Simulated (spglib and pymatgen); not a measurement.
## InPd3 structure problem

```
CELL_PARAMETERS angstrom
      4.08720     0.00000     0.00000
      0.00000     4.08720     0.00000
      0.00000     0.00000     3.96730
ATOMIC_POSITIONS crystal
  In 0.00000 0.00000 0.00000
  Pd 0.50000 0.50000 0.00000
  Pd 0.50000 0.00000 0.50000
  Pd 0.00000 0.50000 0.50000
```

Q: Compute the reciprocal basis b1, b2, b3 (a_i·b_j = 2π δ_ij).

A: rows in 1/Å:
```
1.5373  0.0000  0.0000
0.0000  1.5373  0.0000
0.0000  0.0000  1.5837
```

Zone volume 3.743 Å⁻³.

Q: How many irreducible k-points remain of a Γ-centred 11×11×11 mesh, with time reversal?

A: 126 of 1331.

Coordinates from mp-510436 of the Materials Project (computed, not measured). Worked out with spglib and pymatgen to 0.01 Å.
